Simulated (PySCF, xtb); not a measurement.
BClH₄O₂SSi, SMILES [SiH2](SB(O)O)Cl. The values are those of a single conformer.

Harmonic wavenumbers (cm⁻¹) from GFN2-xTB in xtb at its own minimum, in rising order: 51, 72, 114, 154, 300, 358, 454, 474, 493, 540, 543, 583, 586, 617, 701, 760, 929, 941, 1153, 1313, 2334, 2355, 3593, 3647.

Task: What does PBE-D3(BJ)/def2-SVP (PySCF) give at its own minimum? (The exact figures need the calculation; the answer reports its results.)

Result: 33, 60, 128, 175, 314, 381, 437, 485, 492, 548, 558, 575, 617, 692, 827, 901, 961, 976, 1249, 1433, 2190, 2210, 3725, 3761. Paired by order, the mean absolute difference is 57 cm⁻¹ and the zero-point energies are 33.0 and 33.9 kcal/mol.
